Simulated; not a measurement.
# Photoemission of amorphous SiCO, part 4 of 7

Aim: make a small model of amorphous SiCO and see how disorder spreads its core levels and valence spectrum.

DFT, LDA, plane-wave PAW, default files, scalar-relativistic.

So far. Step 4 (Dynamics at 1925 K): Beyond half the shortest lattice vector, 4.2 Å, g(r) counts periodic images.

### 5. Dynamics at 300 K

A short run with the thermostat set to 300 K, starting from rest and too brief to equilibrate, lets it settle further; the cutoff and mesh are cut down, since only a plausible structure is wanted.

Contents of input.yaml:

```yaml
crystal:
  lattice:
    - [8.400328157, 0.0, 0.0]
    - [0.0, 8.400328157, 0.0]
    - [0.0, 0.0, 8.400328157]
  atoms:
    - { symbol: Si, position: [0.3670473426, 0.3713992748, 0.2341981481] }
    - { symbol: Si, position: [0.4076528444, 0.9790994707, 0.4344625109] }
    - { symbol: Si, position: [0.6516224422, 0.3121260127, 0.7001107905] }
    - { symbol: Si, position: [0.1745247762, 0.0802595294, 0.7760911592] }
    - { symbol: Si, position: [0.8281096436, -0.0507661762, 0.2575255125] }
    - { symbol: Si, position: [0.0517057902, 0.084883403, 0.5226803829] }
    - { symbol: Si, position: [0.6165501293, 0.5375133644, 0.0426231353] }
    - { symbol: Si, position: [0.9367107346, 0.4704486065, 0.5615984687] }
    - { symbol: Si, position: [0.3561068945, 0.2685281128, 0.8692222238] }
    - { symbol: Si, position: [0.6748560037, 0.9576862923, 0.8927083394] }
    - { symbol: Si, position: [0.6067309961, 0.7035558545, 0.5747588604] }
    - { symbol: Si, position: [0.8148810873, 0.7088368692, 0.4456204102] }
    - { symbol: Si, position: [0.2898246441, 0.8138261634, 0.8231975867] }
    - { symbol: Si, position: [0.8793554336, 0.7605764405, 0.0777250924] }
    - { symbol: O, position: [0.5217674653, 0.5382895766, 0.4974935747] }
    - { symbol: O, position: [0.2557749868, 0.7326177808, 0.0040032446] }
    - { symbol: O, position: [0.1569890484, 0.7240602299, 0.6879730773] }
    - { symbol: O, position: [0.2097067503, 1.0420227485, 0.4249489054] }
    - { symbol: O, position: [0.1489148804, 0.1737865244, 0.1234503278] }
    - { symbol: O, position: [0.9119361168, 0.1159938752, 0.9987139269] }
    - { symbol: O, position: [0.0805681142, 0.5401212864, 0.1065664377] }
    - { symbol: O, position: [0.7902527785, 0.5912624506, 1.0736658853] }
    - { symbol: O, position: [0.4782994048, 0.5265541068, 0.1831571041] }
    - { symbol: O, position: [0.8414497336, 0.8337112944, 0.9026533526] }
    - { symbol: O, position: [0.5231251833, 0.1479025861, 0.4308947954] }
    - { symbol: O, position: [0.8015574667, 0.4327664263, 0.705589828] }
    - { symbol: O, position: [0.4752524067, 0.972370833, 0.2133937204] }
    - { symbol: O, position: [-0.1326522974, 0.2586923465, 0.356434768] }
    - { symbol: C, position: [0.541057592, 0.3903507365, 0.8538985715] }
    - { symbol: C, position: [0.5013647797, 0.6359982227, 0.8803272483] }
    - { symbol: C, position: [0.4939061294, 0.7456707676, 0.7666319393] }
    - { symbol: C, position: [0.862614417, -0.0824066897, 0.4976839973] }
    - { symbol: C, position: [0.5983674665, 0.9524855306, 0.1265229907] }
    - { symbol: C, position: [-0.0510588368, 0.270708833, 0.4688673581] }
    - { symbol: C, position: [0.4925394767, 0.2922937806, 0.3949883997] }
    - { symbol: C, position: [0.0942806676, 0.6592948911, 0.0478675221] }
    - { symbol: C, position: [0.0521049214, 0.1071170493, -0.0094323428] }
    - { symbol: C, position: [0.5248239963, 0.3947033643, 0.5228594223] }
    - { symbol: C, position: [0.2064329552, 0.4826877949, 0.5148290411] }
    - { symbol: C, position: [0.2926233119, 0.2444028476, 0.0834480634] }
    - { symbol: C, position: [0.2493550712, 0.3645587322, 0.4323674508] }
    - { symbol: C, position: [0.1351565042, 0.5879572816, 0.6142392339] }
kpoints:
  mp_grid: { grid: [1, 1, 1] }
scf:
  occupations: { method: fermi_dirac, width: 0.1 }
  n_extra_bands: 27
hamiltonian:
  xc: lda
  pseudopotentials: { kind: paw }
output:
  forces: true
basis:
  ecutwfc: 320
md:
  timestep: 1.5
  n_steps: 80
  ensemble: nvt_langevin
  temperature: 300
  seed: 2
```

Run with:

```console
> dft run input.yaml --threads 8 --pin off --max-ram 40960MiB --backend cuda --events-out ev --progress --plain --runs-dir out
```

Numbers of over 12 decimals in the logs are rounded to 6 here.

The program printed:

```text
[...]
Crystal: 42 atoms, lattice volume = 592.773 Å³
Basis set: ecut = 320 eV, 7809 PW (Γ)
Bands: 125, of which v1, the nominal top of the filled ones, is band 98 counted from 1 (97 counted from 0)
Symmetry: 1 space group operations
k-points: 1
[...]
SCF iter   1: F=—  HF=-19662.282701 eV  |F-HF|=—  |Δ(HF+E_count)|=         —  Δρ=1.65e-2  dr2=1.40e0  ethr=1.77e-3  ⟨swp⟩=9.0  Hψ=672  notcnv=0
[...]
SCF iter   2: F=—  HF=-19662.243516 eV  |F-HF|=—  |Δ(HF+E_count)|=   3.92e-2  Δρ=1.48e-2  dr2=1.18e0  ethr=7.15e-4  ⟨swp⟩=3.0  Hψ=280  notcnv=0  defer=6
[...]
SCF iter  13: F=-19661.927707 eV  HF=-19661.927707 eV  |F-HF|=9.23e-9  |Δ(HF+E_count)|=   5.46e-9  Δρ=1.29e-6  dr2=1.23e-8  ethr=2.14e-11  ⟨swp⟩=4.0  Hψ=397  notcnv=0
SCF 1 converged in 13 iterations: F = -19661.927707 eV  dr2 = 1.23e-8
[...]
md step     0: t =     0.00 fs  T =     0.0 K  F+E_penalty+E_count = -19661.92770667 eV  E_kin = 0.000000 eV  (13 SCF iters)
[...]
SCF 2 converged in 9 iterations: F = -19662.260516 eV  dr2 = 1.40e-8
[...]
SCF 4 converged in 10 iterations: F = -19663.944753 eV  dr2 = 4.10e-8
[...]
SCF 6 converged in 7 iterations: F = -19665.396201 eV  dr2 = 1.93e-8
[...]
SCF 8 converged in 8 iterations: F = -19666.614091 eV  dr2 = 3.30e-8
[...]
SCF 10 converged in 8 iterations: F = -19667.757367 eV  dr2 = 1.87e-8
[...]
SCF 12 converged in 8 iterations: F = -19668.244205 eV  dr2 = 1.07e-8
[...]
SCF 14 converged in 8 iterations: F = -19667.996105 eV  dr2 = 1.11e-8
[...]
SCF 16 converged in 8 iterations: F = -19668.088465 eV  dr2 = 1.10e-8
[...]
SCF 18 converged in 8 iterations: F = -19668.457813 eV  dr2 = 4.26e-9
[...]
SCF 20 converged in 7 iterations: F = -19668.291448 eV  dr2 = 2.81e-8
[...]
SCF 22 converged in 7 iterations: F = -19667.897774 eV  dr2 = 3.19e-8
[...]
SCF 24 converged in 7 iterations: F = -19667.859280 eV  dr2 = 3.91e-8
[...]
SCF 26 converged in 7 iterations: F = -19668.434367 eV  dr2 = 9.05e-9
[...]
SCF 28 converged in 8 iterations: F = -19668.739263 eV  dr2 = 1.74e-8
[...]
SCF 30 converged in 8 iterations: F = -19669.007667 eV  dr2 = 9.71e-9
md step    29: t =    43.50 fs  T =   893.2 K  F+E_penalty+E_count = -19669.00766744 eV  E_kin = 4.849245 eV  (8 SCF iters)
[...]
SCF 31 converged in 11 iterations: F = -19669.098038 eV  dr2 = 9.03e-9
md step    30: t =    45.00 fs  T =   892.4 K  F+E_penalty+E_count = -19669.09803753 eV  E_kin = 4.844912 eV  (11 SCF iters)
[... from here on, the SCF cycles and remarks between the steps are left out ...]
md step    31: t =    46.50 fs  T =   866.8 K  F+E_penalty+E_count = -19669.03750303 eV  E_kin = 4.705631 eV  (8 SCF iters)
md step    32: t =    48.00 fs  T =   835.9 K  F+E_penalty+E_count = -19668.85330582 eV  E_kin = 4.538022 eV  (7 SCF iters)
md step    33: t =    49.50 fs  T =   786.3 K  F+E_penalty+E_count = -19668.62565585 eV  E_kin = 4.268602 eV  (8 SCF iters)
md step    34: t =    51.00 fs  T =   732.0 K  F+E_penalty+E_count = -19668.44730233 eV  E_kin = 3.974164 eV  (8 SCF iters)
md step    35: t =    52.50 fs  T =   708.8 K  F+E_penalty+E_count = -19668.38036882 eV  E_kin = 3.848273 eV  (7 SCF iters)
md step    36: t =    54.00 fs  T =   711.4 K  F+E_penalty+E_count = -19668.43623457 eV  E_kin = 3.862038 eV  (8 SCF iters)
md step    37: t =    55.50 fs  T =   714.5 K  F+E_penalty+E_count = -19668.58176121 eV  E_kin = 3.878984 eV  (10 SCF iters)
md step    38: t =    57.00 fs  T =   727.5 K  F+E_penalty+E_count = -19668.72557287 eV  E_kin = 3.949381 eV  (10 SCF iters)
md step    39: t =    58.50 fs  T =   724.4 K  F+E_penalty+E_count = -19668.80556727 eV  E_kin = 3.932607 eV  (9 SCF iters)
md step    40: t =    60.00 fs  T =   717.1 K  F+E_penalty+E_count = -19668.80215652 eV  E_kin = 3.892857 eV  (11 SCF iters)
md step    41: t =    61.50 fs  T =   708.3 K  F+E_penalty+E_count = -19668.74619586 eV  E_kin = 3.845173 eV  (10 SCF iters)
md step    42: t =    63.00 fs  T =   664.0 K  F+E_penalty+E_count = -19668.69616009 eV  E_kin = 3.604995 eV  (10 SCF iters)
md step    43: t =    64.50 fs  T =   648.1 K  F+E_penalty+E_count = -19668.70639894 eV  E_kin = 3.518374 eV  (11 SCF iters)
md step    44: t =    66.00 fs  T =   643.5 K  F+E_penalty+E_count = -19668.78237397 eV  E_kin = 3.493335 eV  (8 SCF iters)
md step    45: t =    67.50 fs  T =   629.1 K  F+E_penalty+E_count = -19668.85527160 eV  E_kin = 3.415520 eV  (10 SCF iters)
md step    46: t =    69.00 fs  T =   645.6 K  F+E_penalty+E_count = -19668.86391047 eV  E_kin = 3.505056 eV  (10 SCF iters)
md step    47: t =    70.50 fs  T =   620.5 K  F+E_penalty+E_count = -19668.81629307 eV  E_kin = 3.368609 eV  (9 SCF iters)
md step    48: t =    72.00 fs  T =   591.9 K  F+E_penalty+E_count = -19668.78406679 eV  E_kin = 3.213217 eV  (11 SCF iters)
[...]
SCF iter   1: F=—  HF=-19668.830812 eV  |F-HF|=—  |Δ(HF+E_count)|=         —  Δρ=5.47e-4  dr2=2.09e-3  ethr=1.45e-5  ⟨swp⟩=2.0  Hψ=270  notcnv=0  defer=7
[...]
SCF iter  11: F=-19668.829745 eV  HF=-19668.829745 eV  |F-HF|=1.84e-8  |Δ(HF+E_count)|=   9.59e-9  Δρ=1.67e-6  dr2=2.30e-8  ethr=2.14e-11  ⟨swp⟩=4.0  Hψ=404  notcnv=0
SCF 50 converged in 11 iterations: F = -19668.829745 eV  dr2 = 2.30e-8
md step    49: t =    73.50 fs  T =   583.5 K  F+E_penalty+E_count = -19668.82974456 eV  E_kin = 3.167612 eV  (11 SCF iters)
[...]
iter 1 solved again at ethr=3.93e-5 eV; its pass at ethr=3.10e-3 eV (dr2=7.71e-2 eV) is discarded
SCF iter   1: F=—  HF=-19668.983191 eV  |F-HF|=—  |Δ(HF+E_count)|=         —  Δρ=3.66e-3  dr2=7.72e-2  ethr=3.93e-5  ⟨swp⟩=2.0  Hψ=414  notcnv=0
[...]
SCF iter   2: F=—  HF=-19668.973501 eV  |F-HF|=—  |Δ(HF+E_count)|=   9.69e-3  Δρ=2.24e-3  dr2=5.26e-2  ethr=3.93e-5  ⟨swp⟩=2.0  Hψ=215  notcnv=0
[...]
SCF iter   7: F=—  HF=-19668.960929 eV  |F-HF|=—  |Δ(HF
```

It took 14 s on 1 × NVIDIA GB200 with 8 threads of Arm Neoverse V2, shared host; peak memory 1 GiB.

The trajectory, sampled:

```tsv
time (fs)	T (K)	potential (meV/atom)
0.0	0	0.0
9.0	732	-97.1
15.0	1069	-147.3
24.0	969	-152.1
33.0	773	-139.8
39.0	902	-159.8
48.0	836	-164.9
57.0	727	-161.9
63.0	664	-161.2
72.0	592	-163.2
81.0	590	-177.0
87.0	674	-187.1
96.0	630	-189.1
105.0	575	-193.3
111.0	509	-190.2
120.0	523	-197.4
```

Mean square displacement at the end: Si 0.16 Å², O 0.13 Å², C 0.16 Å².

The pair distribution g(r) has structure finer than the step of the table below, so its rows give means over 0.25 Å, whole bins alone (the curve runs from 0.0368 to 5.84 Å). Peaks (Å: height): Si–Si 2.389: 4.45, 3.344: 2.05, 3.785: 2.23, 4.520: 1.96; Si–O 1.654: 7.78, 2.903: 1.60, 4.153: 1.85, 5.108: 1.51; Si–C 1.727: 5.49, 4.006: 1.94, 4.447: 1.82, 5.035: 1.63; O–O 2.683: 2.39, 2.903: 2.04, 3.638: 2.35, 3.785: 1.54; O–C 1.213: 4.17, 1.360: 8.41, 2.903: 2.82, 3.491: 1.88.

From the last frames. Table of pair distribution g(r) by r; means over each step:

```tsv
r (Å)	Si–Si	Si–O	Si–C	O–O	O–C
0.75	0	0	0	0	0
1.00	0	0	0	0	0.224
1.25	0	0	0	0	3.84
1.50	0	1.90	0.0267	0	1.56
1.75	0	3.37	3.51	0	0
2.00	0	0	2.29	0.176	0
2.25	0.978	0	0.445	0.618	0.291
2.50	1.32	0.152	0.327	0.288	0.472
2.75	0.750	0.962	0.711	1.71	1.60
3.00	1.19	1.05	0.886	1.05	1.62
3.25	1.21	1.03	0.522	1.03	1.12
3.50	0.863	1.25	0.610	1.26	1.24
3.75	1.08	1.05	1.20	1.25	0.888
4.00	0.684	1.38	1.45	1.04	0.998
4.25	0.594	1.10	1.01	1.01	1.11
4.50	1.20	0.941	1.37	0.653	0.756
4.75	1.03	0.957	0.849	0.694	1.04
5.00	0.933	1.18	1.15	1.11	0.723
5.25	1.31	1.11	0.866	0.958	0.960
5.50	1.19	0.924	0.978	0.990	1.18
```

Beyond half the shortest lattice vector, 4.2 Å, g(r) counts periodic images.

This step gave:

| Property | Result |
| --- | --- |
| free energy | -19670.2175 eV |
| energy at zero smearing | -19670.1533 eV |
| smearing term TS | 0.1282 eV |
| Fermi energy | 4.969 eV |
| gap by band count | 0.4818 eV |

(Part 4 of 7 ends here.)

[Logs are printed without paths, hosts, clocks, repeated set-up lines and the standing remarks that a program may print on its own settings, such as how far it seeks lower states.]

[Hosts, paths, dates, database ids (printed as entryN), source tags and the programs' standing remarks are cut or masked in the printed files.]

[Maps of the electrostatic potential energy from the program leave out the sawtooth potential of an applied field or a dipole correction, so their vacuum need not be flat; work functions include it.]
